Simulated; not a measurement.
# The 1T-MgBrI bilayer (AA) between two gates, part 2 of 3

How do the bands of the 1T-MgBrI bilayer (AA) follow a displacement field between two gates?

Plane-wave DFT, r2SCAN-D4, built-in PAW.

So far, gap on the k-mesh (eV): step 2 (relaxing the slab) 4.17.

**3. Gated layer, displacement field 0**

The slab is cut off from its images along the normal. Two sheets of opposite charge stand for the gates, so the stack stays neutral in a displacement field; barriers ahead of the sheets keep electrons from leaking to them. The uncharged case sets the zero.

The cell differs from the one that the last finished run ended in (c 47.569 → 48.110 Å).

Contents of input.yaml:

```yaml
crystal:
  lattice:
    - [4.0168551219, 0.0, 0.0]
    - [-2.0084275609, 3.4786985789, 0.0]
    - [0.0, 0.0, 48.1104345067]
  atoms:
    - { symbol: I, position: [0.6666666667, 0.3333333333, 0.3980425493] }
    - { symbol: Mg, position: [0.0, 0.0, 0.433850376] }
    - { symbol: Br, position: [0.3333333333, 0.6666666667, 0.4636106208] }
    - { symbol: I, position: [0.6666666667, 0.3333333333, 0.5363489416] }
    - { symbol: Mg, position: [0.0, 0.0, 0.5721546842] }
    - { symbol: Br, position: [0.3333333333, 0.6666666667, 0.6019574507] }
  periodic: [true, true, false]
  symmetry: { detect: true }
kpoints:
  mp_grid: { grid: [24, 24, 1] }
  band_path:
    path: [[0, 0, 0], [0.5, 0, 0], [0.33333333, 0.33333333, 0], [0, 0, 0]]
    npoints: 16
hamiltonian:
  xc: r2scan
  dispersion: d4
scf:
  occupations: { method: fermi_dirac, width: 0.02585 }
  convergence: { dr2_threshold: 1.0e-10 }
output:
  forces: true
  eigenvalues: true
  dos: { projected: true, e_range: [-3, 3], de: 0.01 }
  write_potential: true
  write_density: true
  volumetric_format: npy
  elf: true
external_charges:
  - { charge: 0, barrier: 10, axis: 3, height: 33.46, sigma: 0.25 }
  - { charge: 0, barrier: 10, axis: 3, height: 14.65, sigma: 0.25 }
```

Started as:

```console
$ dft run input.yaml --threads 4 --pin off --max-ram 12288MiB --backend cpu --events-out ev --progress --plain --runs-dir out
```

Numbers of over 12 decimals in the logs are rounded to 6 here.

The program printed:

```text
[...]
Crystal: 6 atoms, lattice volume = 672.268 Å³
Basis set: ecut = 500 eV, 17221 PW (Γ), exchange–correlation on 120×120×1440 points (64 copies of the dense FFT grid, shifted against one another)
Bands: 41, of which v1, the nominal top of the filled ones, is band 34 counted from 1 (33 counted from 0)
Symmetry: 6 space group operations
[...]
k-points: 61 of 576 (time reversal used)
[...]
SCF iter   1: F=—  HF=-24503.606223 eV  |F-HF|=—  |Δ(HF+E_count)|=         —  Δρ=2.19e-3  dr2=4.50e-2  dr2_τ=9.13e-3  ethr=1.77e-3  ⟨swp⟩=24.7  Hψ=22860  notcnv=0  defer=25
[...]
SCF iter  10: F=-24503.678331 eV  HF=-24503.678331 eV  |F-HF|=7.89e-10  |Δ(HF+E_count)|=   7.62e-9  Δρ=9.30e-8  dr2=9.48e-11  dr2_τ=3.54e-12  ethr=1.00e-12  ⟨swp⟩=25.8  Hψ=23206  notcnv=0
SCF 1 converged in 10 iterations: F = -24503.678331 eV  dr2 = 9.48e-11
[...]
NSCF: frozen V_eff on 49 k-points
[...]
SCF converged after 10 iterations
Free energy (F): -24503.678331 eV
[...]
Internal energy: -24503.678331 eV  (E = F + TS)
E sigma→0 (E₀):  -24503.678331 eV
Fermi energy:    -4.414720 eV
[...]
--- Forces (eV/Å), atoms and charges each counted from 1 ---
  atom   1  I     -0.00000000    -0.00000000     0.00255495
  atom   2  Mg    -0.00000000    -0.00000000     0.00055197
  atom   3  Br     0.00000000     0.00000000    -0.00286801
  atom   4  I     -0.00000000     0.00000000     0.00072940
  atom   5  Mg     0.00000000    -0.00000000     0.00066641
  atom   6  Br     0.00000000     0.00000000    -0.00141039
  external charge   1     0.00000000     0.00000000     0.00015401
  external charge   2     0.00000000     0.00000000    -0.00037421
  max |Σ_I F_I| component, the external charges' with the atoms': 4.13e-6 eV/Å
--- Band table (eV; the first three rows and the last of 61) ---
  k-point 0: bands = [... 30 lower, -6.5434, -6.5434, -6.5295, -6.5295, -2.3549, -1.8788, -0.7375, -0.6431, ... 3 higher]
  k-point 1: bands = [... 30 lower, -6.6214, -6.6098, -6.5586, -6.5439, -2.2876, -1.8227, -0.6523, -0.5619, ... 3 higher]
  k-point 2: bands = [... 30 lower, -6.8408, -6.8226, -6.6024, -6.5854, -2.1009, -1.6686, -0.4303, -0.3557, ... 3 higher]
  k-point 60: bands = [... 30 lower, -8.1934, -7.8956, -7.7538, -7.5155, -1.4121, -1.0114, 0.1909, 0.7731, ... 3 higher]
```

It took 2.6 min on 4 threads of Arm Neoverse V2, shared host; peak memory 3.1 GiB; 10 min of CPU time.

The column dr2 measures how far the density is from self-consistency, as an energy; F and HF (Harris–Foulkes) agree once it is small.

This step gave:

* gap on the k-mesh: 4.175 eV
* gap along the path: 4.175 eV
* smallest direct gap along the path: 4.175 eV
* gap, the smaller of path and mesh: 4.175 eV
* potential beyond the upper barrier and gate, less the barrier, from the Fermi level: 4.432 eV

Running mean over a fixed 2.5 Å (it still follows the layers) of the planar mean; beyond a gate it holds the 10 eV model barrier. Table of electron's electrostatic potential energy less the Fermi level by z:

```tsv
z (Å)	electron's electrostatic potential energy less the Fermi level (eV)
4	14.4
6	14.4
8	14.4
10	14.4
12	14.4
14	12.0
16	4.64
18	1.37
20	-4.06
22	-5.44
24	1.82
26	-2.50
28	-6.09
30	-0.0883
32	4.55
34	11.6
36	14.4
38	14.4
40	14.4
42	14.4
44	14.4
```

Table of density of states by energy, zero at the Fermi level of the run, which the smearing sets inside the gap; read off at these points:

energy (eV), density of states (states/eV a cell) and a bar:
```
    -3.00       7.53 ##############################
    -2.89       6.53 ##########################
    -2.80       4.84 ###################
    -2.60       3.01 ############
    -2.40       2.40 ##########
    -2.20       2.13 ########
    -2.00       0.00 
    -1.80       0.00 
    -1.60       0.00 
    -1.40       0.00 
    -1.20       0.00 
    -1.00       0.00 
    -0.80       0.00 
    -0.60       0.00 
    -0.40       0.00 
    -0.20       0.00 
     0.00       0.00 
     0.20       0.00 
     0.40       0.00 
     0.60       0.00 
     0.80       0.00 
     1.00       0.00 
     1.20       0.00 
     1.40       0.00 
     1.60       0.00 
     1.80       0.00 
     2.00       0.00 
     2.20       0.20 #
     2.40       2.06 ########
     2.60       2.47 ##########
     2.80       2.95 ############
     3.00       5.65 ######################
```

Projected DOS per atom over height of the atomic layer and energy from the Fermi level. Layers: I Mg Br I Mg Br from below.

Values in states/eV, 22 rows by 6 columns, each cell a mean:
```
0.19 0.85 0.17 0.19 0.85 0.17
0.13 0.62 0.12 0.13 0.61 0.12
0.05 0.28 0.05 0.04 0.24 0.04
0.01 0.02 0.00 0.00 0.02 0.00
0.00 0.00 0.00 0.00 0.00 0.00
0.00 0.00 0.00 0.00 0.00 0.00
0.00 0.00 0.00 0.00 0.00 0.00
0.00 0.00 0.00 0.00 0.00 0.00
0.00 0.00 0.00 0.00 0.00 0.00
0.00 0.00 0.00 0.00 0.00 0.00
0.00 0.00 0.00 0.00 0.00 0.00
0.00 0.00 0.00 0.00 0.00 0.00
0.00 0.00 0.00 0.00 0.00 0.00
0.00 0.00 0.00 0.00 0.00 0.00
0.00 0.00 0.00 0.00 0.00 0.00
0.00 0.00 0.00 0.00 0.00 0.00
0.00 0.00 0.00 0.00 0.00 0.00
0.00 0.00 0.00 0.00 0.00 0.00
0.19 0.00 0.00 0.24 0.00 0.00
1.08 0.00 0.03 1.08 0.00 0.03
1.41 0.00 0.09 1.43 0.00 0.07
2.32 0.01 0.47 2.56 0.01 0.37
```
Columns: height of the atomic layer (Å) from 19.1 to 29.0 (not evenly spaced); rows upwards: energy from the Fermi level (eV) from -2.98 to 2.97.

Electronic bands along the path, in eV, zero at the Fermi level of the run, which the smearing sets inside the gap:

```tsv
point	band 31	band 32	band 33	band 34	band 35	band 36	band 37	band 38
Γ	-2.13	-2.13	-2.11	-2.11	2.06	2.54	3.68	3.77
halfway	-3.30	-3.01	-2.54	-2.50	3.06	3.21	3.94	4.22
M	-3.32	-3.25	-2.88	-2.83	2.29	2.36	3.80	3.96
halfway	-3.43	-3.36	-3.25	-3.14	2.86	2.91	4.58	4.80
K	-3.78	-3.48	-3.34	-3.10	3.00	3.40	4.61	5.19
halfway	-3.30	-3.10	-2.84	-2.81	3.42	3.49	4.40	4.63
Γ	-2.13	-2.13	-2.11	-2.11	2.06	2.54	3.68	3.77
```

ELF in the ca plane at fractional y = 0.000, with atoms of Mg within 0.2 Å of it. It is the smooth field of the valence electrons, not physical close to the nuclei.

Ten even steps from '0' (0.00) to '9' (0.78), each cell a mean:
```
00000000000000000000100444300000000000110344
00000000000000000123331132012210000012341123
00000000000000013567775100266641001357786200
00000000000000136899998412689874002689998511
00000000000000258999998412799985103899999621
00000000000001358999998412799996103899999611
00000000000000247999998412699985002799999621
00000000000000024688987301478763001578898410
00000000000000001245652011034321000234564111
00000000000000000001210354101000000001120245
00000000000000000000001434400000000000000443
```
Columns run along c (16.0 Å, from fractional 0.25 to 0.58 of the cell), rows up along a (4.0 Å). Atoms in or near the plane, at fractional coordinates: Mg at (0.43, 0.00), Mg at (0.57, 0.00).

Valence density in the ca plane at fractional y = 0.000, with atoms of Mg within 0.2 Å of it. It is the smooth field of the valence electrons, not physical close to the nuclei.

Ten steps, logarithmic in the rise over the least value, from '0' (0 e/Å³) to '9' (23 e/Å³), each cell a mean:
```
00000000000000000000001688300000000000000488
00000000000000000000000243100000000000000134
00000000000000000001110000000000000000111000
00000000000000000011111000011100000011111000
00000000000000000111211000111110000011211000
00000000000000000112211000111110000011211100
00000000000000000011111000111100000011111000
00000000000000000001111000011000000001111000
00000000000000000000000111000000000000000011
00000000000000000000001476200000000000000367
00000000000000000000001799400000000000000599
```
Columns run along c (16.0 Å, from fractional 0.25 to 0.58 of the cell), rows up along a (4.0 Å). Atoms in or near the plane, at fractional coordinates: Mg at (0.43, 0.00), Mg at (0.57, 0.00).

Electrostatic potential energy in the ca plane at fractional y = 0.000, with atoms of Mg within 0.2 Å of it. With pseudopotentials it is smooth inside the atoms' cores, unlike the true potential.

Ten even steps from '0' (-42 eV) to '9' (10 eV), each cell a mean:
```
99999999888888888777764000257777788777775200
99999999888888887777776412567777888777776422
99999999888888887777776655677777787777777655
99999999888888877777677777777777787777677777
99999999888888877766667777777777777776667777
99999999888888877766667777776777777776667777
99999999888888877776667777777777777776667777
99999999888888887777777666677777787777777666
99999999888888887777776544567777887777776544
99999999888888888777765200367777788777776300
99999999888888888777764000156777788777765100
```
Columns run along c (16.0 Å, from fractional 0.25 to 0.58 of the cell; values clipped at the 3rd and 97th percentile), rows up along a (4.0 Å). Atoms in or near the plane, at fractional coordinates: Mg at (0.43, 0.00), Mg at (0.57, 0.00).

The gap, the smaller of path and mesh, is 4.175 eV.

**4. Gated layer, displacement field 0.905 V/nm**

Edit input.yaml of step 3 so:

```diff
@@ -28,3 +28,2 @@
   eigenvalues: true
-  dos: { projected: true, e_range: [-3, 3], de: 0.01 }
   write_potential: true
@@ -32,5 +31,6 @@
   volumetric_format: npy
-  elf: true
 external_charges:
   - { charge: 0, barrier: 10, axis: 3, height: 33.46, sigma: 0.25 }
+  - { charge: -0.006987, axis: 3, height: 34.96, sigma: 0.5 }
   - { charge: 0, barrier: 10, axis: 3, height: 14.65, sigma: 0.25 }
+  - { charge: 0.006987, axis: 3, height: 13.15, sigma: 0.5 }
```

The program printed:

```text
[...]
Crystal: 6 atoms, lattice volume = 672.268 Å³
Basis set: ecut = 500 eV, 17221 PW (Γ), exchange–correlation on 120×120×1440 points (64 copies of the dense FFT grid, shifted against one another)
Bands: 41, of which v1, the nominal top of the filled ones, is band 34 counted from 1 (33 counted from 0)
Symmetry: 6 space group operations
[...]
k-points: 61 of 576 (time reversal used)
[...]
SCF iter   1: F=—  HF=-24503.600882 eV  |F-HF|=—  |Δ(HF+E_count)|=         —  Δρ=2.20e-3  dr2=4.37e-2  dr2_τ=8.64e-3  ethr=1.77e-3  ⟨swp⟩=25.3  Hψ=23389  notcnv=0  defer=23
[...]
SCF iter  11: F=-24503.674304 eV  HF=-24503.674304 eV  |F-HF|=1.67e-10  |Δ(HF+E_count)|=  9.82e-10  Δρ=2.83e-8  dr2=8.75e-12  dr2_τ=2.56e-13  ethr=1.00e-12  ⟨swp⟩=27.5  Hψ=19745  notcnv=0
SCF 1 converged in 11 iterations: F = -24503.674304 eV  dr2 = 8.75e-12
[...]
SCF converged after 11 iterations
Free energy (F): -24503.674304 eV
[...]
Internal energy: -24503.674304 eV  (E = F + TS)
E sigma→0 (E₀):  -24503.674304 eV
Fermi energy:    -4.405383 eV
[...]
--- Forces (eV/Å), atoms and charges each counted from 1 ---
  atom   1  I     -0.00000000     0.00000000    -0.01727120
  atom   2  Mg    -0.00000000     0.00000000     0.04408760
  atom   3  Br     0.00000000    -0.00000000    -0.02687259
  atom   4  I     -0.00000000    -0.00000000    -0.01877791
  atom   5  Mg    -0.00000000    -0.00000000     0.04436885
  atom   6  Br     0.00000000     0.00000000    -0.02525317
  external charge   1     0.00000000     0.00000000     0.00013829
  external charge   2     0.00000000     0.00000000    -0.00031611
  external charge   3     0.00000000     0.00000000    -0.00041324
  external charge   4     0.00000000     0.00000000     0.00031607
  max |Σ_I F_I| component, the external charges' with the atoms': 6.59e-6 eV/Å
--- Band table (eV; the first three rows and the last of 61) ---
  k-point 0: bands = [... 30 lower, -6.6749, -6.6749, -6.4774, -6.4774, -2.3762, -1.8408, -0.8554, -0.5977, ... 3 higher]
  k-point 1: bands = [... 30 lower, -6.7535, -6.6897, -6.5566, -6.4921, -2.3093, -1.7845, -0.7716, -0.5150, ... 3 higher]
  k-point 2: bands = [... 30 lower, -6.9662, -6.7731, -6.7324, -6.5344, -2.1241, -1.6299, -0.5540, -0.3033, ... 3 higher]
  k-point 60: bands = [... 30 lower, -8.2359, -7.8689, -7.8283, -7.5116, -1.4491, -1.0163, 0.1372, 0.7634, ... 3 higher]
```

It took 2.5 min on 4 threads; peak memory 3 GiB; 9.9 min of CPU time.

Numbers from this step:

| Property | Result |
| --- | --- |
| gap on the k-mesh | 4.101 eV |
| gap along the path | 4.101 eV |
| smallest direct gap along the path | 4.101 eV |
| gap, the smaller of path and mesh | 4.101 eV |
| potential beyond the upper barrier and gate, less the barrier, from the Fermi level | 4.990 eV |

Electronic bands along the path, in eV, zero at the Fermi level of the run, which the smearing sets inside the gap:

```tsv
point	band 31	band 32	band 33	band 34	band 35	band 36	band 37	band 38
Γ	-2.27	-2.27	-2.07	-2.07	2.03	2.56	3.55	3.81
halfway	-3.35	-3.00	-2.67	-2.46	2.99	3.25	3.86	4.24
M	-3.44	-3.21	-3.00	-2.80	2.19	2.40	3.76	3.92
halfway	-3.54	-3.41	-3.27	-3.13	2.77	2.95	4.55	4.70
K	-3.83	-3.46	-3.42	-3.11	2.96	3.39	4.54	5.17
halfway	-3.38	-3.12	-2.92	-2.79	3.33	3.54	4.34	4.52
Γ	-2.27	-2.27	-2.07	-2.07	2.03	2.56	3.55	3.81
```

The gap, the smaller of path and mesh, is 4.101 eV.

**5. Gated layer, displacement field 1.81 V/nm**

Edit input.yaml of step 4 so:

```diff
@@ -33,4 +33,4 @@
   - { charge: 0, barrier: 10, axis: 3, height: 33.46, sigma: 0.25 }
-  - { charge: -0.006987, axis: 3, height: 34.96, sigma: 0.5 }
+  - { charge: -0.013973, axis: 3, height: 34.96, sigma: 0.5 }
   - { charge: 0, barrier: 10, axis: 3, height: 14.65, sigma: 0.25 }
-  - { charge: 0.006987, axis: 3, height: 13.15, sigma: 0.5 }
+  - { charge: 0.013973, axis: 3, height: 13.15, sigma: 0.5 }
```

The program printed:

```text
[...]
Crystal: 6 atoms, lattice volume = 672.268 Å³
Basis set: ecut = 500 eV, 17221 PW (Γ), exchange–correlation on 120×120×1440 points (64 copies of the dense FFT grid, shifted against one another)
Bands: 41, of which v1, the nominal top of the filled ones, is band 34 counted from 1 (33 counted from 0)
Symmetry: 6 space group operations
[...]
k-points: 61 of 576 (time reversal used)
[...]
--- Band table (eV; the first three rows and the last of 61) ---
  k-point 0: bands = [... 30 lower, -6.8084, -6.8084, -6.4252, -6.4252, -2.4277, -1.7777, -0.9852, -0.5428, ... 3 higher]
  k-point 1: bands = [... 30 lower, -6.8862, -6.8230, -6.5042, -6.4398, -2.3617, -1.7209, -0.9021, -0.4596, ... 3 higher]
  k-point 2: bands = [... 30 lower, -7.0931, -6.8655, -6.7206, -6.4819, -2.1794, -1.5648, -0.6858, -0.2464, ... 3 higher]
  k-point 60: bands = [... 30 lower, -8.3082, -7.9362, -7.8109, -7.4753, -1.5202, -0.9904, 0.0598, 0.7222, ... 3 higher]
[key lines of the parts left out:]
SCF converged after 11 iterations
Free energy (F): -24503.662704 eV
Fermi energy:    -4.405906 eV
```

Elapsed: 2.6 min, on 4 threads; peak memory 3 GiB; 10 min of CPU time.

The gap, the smaller of path and mesh, is 3.997 eV.

**6. Gated layer, displacement field 2.71 V/nm**

Edit input.yaml of step 5 so:

```diff
@@ -33,4 +33,4 @@
   - { charge: 0, barrier: 10, axis: 3, height: 33.46, sigma: 0.25 }
-  - { charge: -0.013973, axis: 3, height: 34.96, sigma: 0.5 }
+  - { charge: -0.02096, axis: 3, height: 34.96, sigma: 0.5 }
   - { charge: 0, barrier: 10, axis: 3, height: 14.65, sigma: 0.25 }
-  - { charge: 0.013973, axis: 3, height: 13.15, sigma: 0.5 }
+  - { charge: 0.02096, axis: 3, height: 13.15, sigma: 0.5 }
```

The program printed:

```text
[...]
Crystal: 6 atoms, lattice volume = 672.268 Å³
Basis set: ecut = 500 eV, 17221 PW (Γ), exchange–correlation on 120×120×1440 points (64 copies of the dense FFT grid, shifted against one another)
Bands: 41, of which v1, the nominal top of the filled ones, is band 34 counted from 1 (33 counted from 0)
Symmetry: 6 space group operations
[...]
k-points: 61 of 576 (time reversal used)
[...]
--- Band table (eV; the first three rows and the last of 61) ---
  k-point 0: bands = [... 30 lower, -6.9426, -6.9426, -6.3739, -6.3739, -2.4982, -1.7012, -1.1178, -0.4877, ... 3 higher]
  k-point 1: bands = [... 30 lower, -7.0190, -6.9572, -6.4528, -6.3884, -2.4331, -1.6440, -1.0354, -0.4045, ... 3 higher]
  k-point 2: bands = [... 30 lower, -7.2077, -6.9994, -6.6687, -6.4303, -2.2536, -1.4868, -0.8206, -0.1920, ... 3 higher]
  k-point 60: bands = [... 30 lower, -8.3919, -8.0554, -7.7396, -7.4285, -1.6112, -0.9477, -0.0356, 0.6540, ... 3 higher]
[key lines of the parts left out:]
SCF converged after 11 iterations
Free energy (F): -24503.643529 eV
Fermi energy:    -4.418419 eV
```

Run time: 2.7 min. Hardware: 4 threads; peak memory 3 GiB; 11 min of CPU time.

The electronic bands at the labelled points (eV, zero at the Fermi level of the run, which the smearing sets inside the gap):

```tsv
point	band 31	band 32	band 33	band 34	band 35	band 36	band 37	band 38
Γ	-2.52	-2.52	-1.96	-1.96	1.92	2.72	3.30	3.93
halfway	-3.42	-2.92	-2.89	-2.34	2.82	3.42	3.65	4.27
M	-3.65	-3.25	-3.08	-2.67	1.99	2.55	3.62	3.83
halfway	-3.75	-3.62	-3.15	-3.01	2.55	3.10	4.46	4.49
K	-3.97	-3.64	-3.32	-3.01	2.81	3.47	4.38	5.07
halfway	-3.49	-3.24	-2.91	-2.66	3.13	3.71	4.10	4.38
Γ	-2.52	-2.52	-1.96	-1.96	1.92	2.72	3.30	3.93
```

The gap, the smaller of path and mesh, is 3.876 eV.

**7. Gated layer, displacement field 3.62 V/nm**

Edit input.yaml of step 6 so:

```diff
@@ -28,2 +28,3 @@
   eigenvalues: true
+  dos: { projected: true, e_range: [-3, 3], de: 0.01 }
   write_potential: true
@@ -31,6 +32,7 @@
   volumetric_format: npy
+  elf: true
 external_charges:
   - { charge: 0, barrier: 10, axis: 3, height: 33.46, sigma: 0.25 }
-  - { charge: -0.02096, axis: 3, height: 34.96, sigma: 0.5 }
+  - { charge: -0.027947, axis: 3, height: 34.96, sigma: 0.5 }
   - { charge: 0, barrier: 10, axis: 3, height: 14.65, sigma: 0.25 }
-  - { charge: 0.02096, axis: 3, height: 13.15, sigma: 0.5 }
+  - { charge: 0.027947, axis: 3, height: 13.15, sigma: 0.5 }
```

The program printed:

```text
[...]
Crystal: 6 atoms, lattice volume = 672.268 Å³
Basis set: ecut = 500 eV, 17221 PW (Γ), exchange–correlation on 120×120×1440 points (64 copies of the dense FFT grid, shifted against one another)
Bands: 41, of which v1, the nominal top of the filled ones, is band 34 counted from 1 (33 counted from 0)
Symmetry: 6 space group operations
[...]
k-points: 61 of 576 (time reversal used)
[...]
--- Band table (eV; the first three rows and the last of 61) ---
  k-point 0: bands = [... 30 lower, -7.0776, -7.0776, -6.3235, -6.3235, -2.5808, -1.6193, -1.2522, -0.4367, ... 3 higher]
  k-point 1: bands = [... 30 lower, -7.1498, -7.0921, -6.4023, -6.3380, -2.5166, -1.5618, -1.1707, -0.3601, ... 3 higher]
  k-point 2: bands = [... 30 lower, -7.2491, -7.1340, -6.6176, -6.3797, -2.3396, -1.4044, -0.9581, -0.3074, ... 3 higher]
  k-point 60: bands = [... 30 lower, -8.4791, -8.1792, -7.6625, -7.3780, -1.7132, -0.8973, -0.1440, 0.5667, ... 3 higher]
[key lines of the parts left out:]
SCF converged after 11 iterations
Free energy (F): -24503.616784 eV
Fermi energy:    -4.440402 eV
```

The job ended after 2.7 min (4 threads; peak memory 3.1 GiB; 11 min of CPU time).

The gap, the smaller of path and mesh, is 3.743 eV.

(Continued in part 3 of 3.)

[Logs are printed without paths, hosts, clocks, repeated set-up lines and the standing remarks that a program may print on its own settings, such as how far it seeks lower states.]

[Hosts, paths, dates, database ids (printed as entryN), source tags and the programs' standing remarks are cut or masked in the printed files.]

[Maps of the electrostatic potential energy from the program leave out the sawtooth potential of an applied field or a dipole correction, so their vacuum need not be flat; planar profiles and work functions include it.]
